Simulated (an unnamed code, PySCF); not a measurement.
C6H11N2, SMILES CC(C)(C)N=CC=[N] (connectivity only; charge and spin as stated), charge -1, multiplicity 1.

Geometry: B3LYP-D3(BJ)/def2-SVPD. The spin state was assumed, not searched. The isomer is the one that the SMILES or the coordinates give; other isomers of the formula were not compared. The values are those of a single conformer.

Estimates of the vertical detachment energy (IE) of the anion in eV. Rows of orbital energies are one-electron estimates, which approximate functionals can put far too low.

```
level                                                                  IE
------------------------------------------------------------------  -----
−ε(HOMO), −ε(LUMO), PBE/def2-SVPD (PySCF)                           -1.93
ΔSCF, CAM-B3LYP/def2-SVPD (unnamed code), final states of multiplicity 2   0.96
```

Q: What vertical singlet–triplet gap does ΔSCF give with CAM-B3LYP/def2-SVPD (unnamed code)? (Estimate from the structure and the level; the computed values follow.)

A: 0.64 eV (triplet above singlet where positive).
